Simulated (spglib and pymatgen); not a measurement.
**Rb₂TlInF₆: a form to analyse**

```
Rb2TlInF6
1.0
    0.00000     4.76250     4.76250
    4.76250     0.00000     4.76250
    4.76250     4.76250     0.00000
Rb Tl In F
2 1 1 6
Direct
  0.75000   0.75000   0.75000
  0.25000   0.25000   0.25000
  0.00000   0.00000   0.00000
  0.50000   0.50000   0.50000
  0.72159   0.27841   0.27841
  0.27841   0.72159   0.72159
  0.27841   0.72159   0.27841
  0.72159   0.27841   0.72159
  0.27841   0.27841   0.72159
  0.72159   0.72159   0.27841
```

Reduce this cell to its standard setting and name the space group.

Cubic, point group m-3m, Pearson symbol cF40; the primitive cell holds 10 atoms. Sites, in one of the equivalent choices of origin:

Space group Fm-3m (No. 225); a = b = c = 9.525 Å, α = β = γ = 90.00°

```json
[
 {"atom": "Rb", "site": "8c", "symmetry": "-43m", "x": "0.2500", "y": "0.2500", "z": "0.2500"},
 {"atom": "Tl", "site": "4a", "symmetry": "m-3m", "x": "0.0000", "y": "0.0000", "z": "0.0000"},
 {"atom": "In", "site": "4b", "symmetry": "m-3m", "x": "0.5000", "y": "0.5000", "z": "0.5000"},
 {"atom": "F", "site": "24e", "symmetry": "4m.m", "x": "0.0000", "y": "0.0000", "z": "0.2784"}
]
```

Coordinates from mp-989532 of the Materials Project (computed, not measured). (spglib and pymatgen; tolerance 0.01 Å.)
